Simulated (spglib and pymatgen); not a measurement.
A powder of LiPF$_{6}$ is trigonal.

Simulated powder pattern, Mo Kα, λ = 0.71073 Å (kinematic, ideal powder, no thermal factors, no anomalous dispersion; the 18 strongest lines at most, above 1 %, up to 2θ = 45°):

```json
[
 {"2θ (°)": "9.82", "I/Imax (%)": "29"},
 {"2θ (°)": "10.34", "I/Imax (%)": "75"},
 {"2θ (°)": "11.79", "I/Imax (%)": "100"},
 {"2θ (°)": "19.68", "I/Imax (%)": "82"},
 {"2θ (°)": "19.70", "I/Imax (%)": "11"},
 {"2θ (°)": "23.71", "I/Imax (%)": "24"},
 {"2θ (°)": "26.15", "I/Imax (%)": "33"},
 {"2θ (°)": "26.34", "I/Imax (%)": "9.2"},
 {"2θ (°)": "26.96", "I/Imax (%)": "9.3"},
 {"2θ (°)": "29.33", "I/Imax (%)": "9.0"},
 {"2θ (°)": "29.70", "I/Imax (%)": "12"},
 {"2θ (°)": "30.47", "I/Imax (%)": "4.5"},
 {"2θ (°)": "31.00", "I/Imax (%)": "13"},
 {"2θ (°)": "33.12", "I/Imax (%)": "7.8"},
 {"2θ (°)": "34.47", "I/Imax (%)": "11"},
 {"2θ (°)": "35.11", "I/Imax (%)": "5.1"},
 {"2θ (°)": "36.04", "I/Imax (%)": "8.2"},
 {"2θ (°)": "36.52", "I/Imax (%)": "8.6"}
]
```

Assign Miller indices and find the cell.

Centring R, a = b = 4.8025 Å, c = 12.4613 Å, α = β = 90.00°, γ = 120.00°. Lines: 9.82° (0003), 10.34° (1 0 -1 1), 11.79° (0 1 -1 2), 19.68° (1 1 -2 3)+(2 -1 -1 3), 19.70° (0006), 23.71° (0 2 -2 4), 26.15° (1 1 -2 6)+(2 -1 -1 6), 26.34° (2 1 -3 1)+(3 -1 -2 1), 26.96° (1 2 -3 2)+(3 -2 -1 2), 29.33° (2 1 -3 4)+(3 -1 -2 4), 29.70° (3 0 -3 0), 30.47° (0 2 -2 7), 31.00° (1 2 -3 5)+(3 -2 -1 5), 33.12° (2 0 -2 8), 34.47° (2 -1 -1 9)+(1 1 -2 9), 35.11° (3 -1 -2 7)+(2 1 -3 7), 36.04° (4 -3 -1 1)+(1 3 -4 1), 36.52° (3 1 -4 2)+(4 -1 -3 2). The structure behind the pattern has space group R-3, hexagonal axes (No. 148); the lines alone need not fix it.

Coordinates from mp-9143 of the Materials Project (computed, not measured). Worked out with spglib and pymatgen to 0.01 Å.
